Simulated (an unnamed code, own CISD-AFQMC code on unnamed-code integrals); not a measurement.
HGa, SMILES `[GaH]` (lower singlet) (charge 0, multiplicity 1). This singlet lies 2.07 eV below the relaxed triplet at the level composite: frozen-core CCSD(T) with HF/cc-pV5Z and the correlation energy extrapolated as X^-3 from cc-pVQZ and cc-pV5Z, plus CCSDT(Q) minus CCSD(T) in cc-pVTZ // B3LYP-D3(BJ)/def2-TZVP (unnamed code).

Cartesian coordinates (Å):
```xyz
2

Ga     0.8445     0.0000     0.0000
H     -0.8445     0.0000     0.0000
```
Charge 0, multiplicity 1.

Frozen-core correlation energies in cc-pVTZ at a geometry from B3LYP-D3(BJ)/def2-TZVP, on an HF energy of -1923.83746 Ha (<S^2> = 0.00). Wave-function levels are from the unnamed code, the walk from an own CISD-AFQMC code on the unnamed code integrals (time step 0.005/Ha, trial state from CCSD amplitudes, largest double 0.07).

| level | correlation energy (mHa) |
|---|---|
| MP2 | -132.8 |
| CCSD | -149.4 |
| CCSD(T) | -156.7 |
| CCSDT(Q) | -156.3 |

### Question
What correlation energy does phaseless AFQMC give, and where does it lie among these levels?

### Answer
-156.2 ± 0.1 mHa (one standard error). AFQMC minus each level: MP2 -23.4 mHa, CCSD -6.8 mHa, CCSD(T) +0.5 mHa, CCSDT(Q) +0.1 mHa.
